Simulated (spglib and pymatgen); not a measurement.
```cif
data_Mg3Sn3Yb3
_chemical_formula_sum 'Yb3 Mg3 Sn3'
_space_group_name_H-M_alt 'P-62m'
_space_group_IT_number 189
_space_group_name_Hall 'P -6 -2'
_cell_length_a 7.66367
_cell_length_b 7.66367
_cell_length_c 4.71014
_cell_angle_alpha 90.000
_cell_angle_beta 90.000
_cell_angle_gamma 120.000
loop_
_atom_site_label
_atom_site_type_symbol
_atom_site_symmetry_multiplicity
_atom_site_Wyckoff_symbol
_atom_site_fract_x
_atom_site_fract_y
_atom_site_fract_z
_atom_site_occupancy
Yb1 Yb 3 g 0.57238 0.57238 0.50000 1
Mg1 Mg 3 f 0.24926 0.24926 0.00000 1
Sn1 Sn 2 c 0.33333 0.66667 0.00000 1
Sn2 Sn 1 b 0.00000 0.00000 0.50000 1
```

**Question.** What layers does a cut along (110) meet, and what is the surface unit cell?

**Answer.** Surface mesh 4.710 Å × 13.274 Å, angle 90.0°, area 62.52 Å². The stacking repeats (up to a lateral shift) every 3.832 Å. Layers (atoms within 0.1 Å grouped), per mesh:

```json
[
 {"layer": "1", "height (Å)": "0.00", "atoms": "Yb2", "gap to next (Å)": "0.27"},
 {"layer": "2", "height (Å)": "0.27", "atoms": "Mg", "gap to next (Å)": "0.97"},
 {"layer": "3", "height (Å)": "1.24", "atoms": "Mg2", "gap to next (Å)": "0.96"},
 {"layer": "4", "height (Å)": "2.19", "atoms": "Sn3", "gap to next (Å)": "0.55"},
 {"layer": "5", "height (Å)": "2.75", "atoms": "Yb", "gap to next (Å)": "1.08"}
]
```

Coordinates from mp-569745 of the Materials Project (computed, not measured). Worked out with spglib and pymatgen to 0.01 Å.
